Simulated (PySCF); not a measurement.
Gas-phase reaction: 2 GaH3 + O2 = 2 GaOH + 4 H

Computed with PySCF (xtb for GFN2) and rigid-rotor harmonic-oscillator thermochemistry at 1 bar. † marks an energy on the PBE0/def2-TZVP geometry and frequencies; other levels use their own. CCSD(T) freezes the core. 6-31G* has spherical d functions here. Open shells (unrestricted): O2 (multiplicity 3), H (multiplicity 2); the rest are closed-shell singlets. GFN2 has no spin-polarisation term. B3LYP is the form with VWN-RPA correlation. Ga: all electrons, no relativistic terms. GaH3, GaOH: computed as isolated molecules; such fragments, hydroxides, amides, oligomers or adducts are transient or little studied in the gas. CCSD(T) isn't extrapolated to the basis-set limit. Warning, point group unlike the PBE0 one: GaOH (GFN2-xTB).

```json
[
 {"level": "B3LYP/6-31G*", "ΔH°(298 K), kJ": "___"},
 {"level": "B3LYP/def2-TZVP†", "ΔH°(298 K), kJ": "316"},
 {"level": "CCSD(T)/def2-TZVPP†", "ΔH°(298 K), kJ": "316"},
 {"level": "GFN2-xTB", "ΔH°(298 K), kJ": "___"},
 {"level": "HF/6-31G*", "ΔH°(298 K), kJ": "241"},
 {"level": "PBE/def2-TZVP†", "ΔH°(298 K), kJ": "297"},
 {"level": "PBE0/def2-QZVP†", "ΔH°(298 K), kJ": "___"},
 {"level": "PBE0/def2-SVP†", "ΔH°(298 K), kJ": "337"},
 {"level": "r2SCAN/def2-TZVP†", "ΔH°(298 K), kJ": "345"},
 {"level": "ωB97M-V/def2-TZVP†", "ΔH°(298 K), kJ": "___"},
 {"level": "ωB97X-V/def2-TZVP†", "ΔH°(298 K), kJ": "353"}
]
```

Task: Complete the blanks.

Result: 
- B3LYP/6-31G*, ΔH°(298 K), kJ: 353
- GFN2-xTB, ΔH°(298 K), kJ: -25
- PBE0/def2-QZVP†, ΔH°(298 K), kJ: 303
- ωB97M-V/def2-TZVP†, ΔH°(298 K), kJ: 310
